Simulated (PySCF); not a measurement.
Gas-phase reaction: SiHF2 + 2 SiH2Cl = SiHCl2 + 2 SiH2 + F2

Method: PySCF energies (xtb for GFN2) plus ideal-gas RRHO corrections (1 bar). † marks an energy on the PBE0/def2-TZVP geometry and frequencies; other levels use their own. MP2 freezes the core. Open shells (unrestricted): SiHF2 (multiplicity 2), SiH2Cl (multiplicity 2), SiHCl2 (multiplicity 2); the rest are closed-shell singlets. GFN2 has no spin-polarisation term. B3LYP is the form with VWN-RPA correlation. SiHF2, SiH2Cl, SiHCl2: computed as isolated molecules; such fragments, hydroxides, amides, oligomers or adducts are transient or little studied in the gas. MP2 isn't extrapolated to the basis-set limit; its ΔH°(298 K) is 922.2 kJ in def2-SVP and 976.1 kJ in def2-TZVPP. The harmonic model lacks anharmonicity and excited electronic states, which grow with temperature; levels with a mode under 35 cm⁻¹ are left out.

ΔH° and ΔS° at 298 K: B3LYP/def2-TZVP† 909 kJ, 117 J/K; GFN2-xTB 765 kJ, 112 J/K; M06-2X/def2-TZVP† 950 kJ, 117 J/K; MP2/def2-SVP† 922 kJ, 117 J/K; MP2/def2-TZVPP† 976 kJ, 117 J/K.

### Question
With the heat capacities included, give log10 K (1 bar) at 800, 1000, 1200, 1800, 2500 K from B3LYP/def2-TZVP†, GFN2-xTB, M06-2X/def2-TZVP†, MP2/def2-SVP†, MP2/def2-TZVPP†.

### Answer
```tsv
T (K)	B3LYP/def2-TZVP†	GFN2-xTB	M06-2X/def2-TZVP†	MP2/def2-SVP†	MP2/def2-TZVPP†
800	-53.2	-44.1	-55.8	-54.0	-57.5
1000	-41.3	-34.1	-43.4	-42.0	-44.8
1200	-33.4	-27.5	-35.2	-34.0	-36.3
1800	-20.3	-16.5	-21.5	-20.7	-22.3
2500	-13.0	-10.4	-13.9	-13.3	-14.4
```
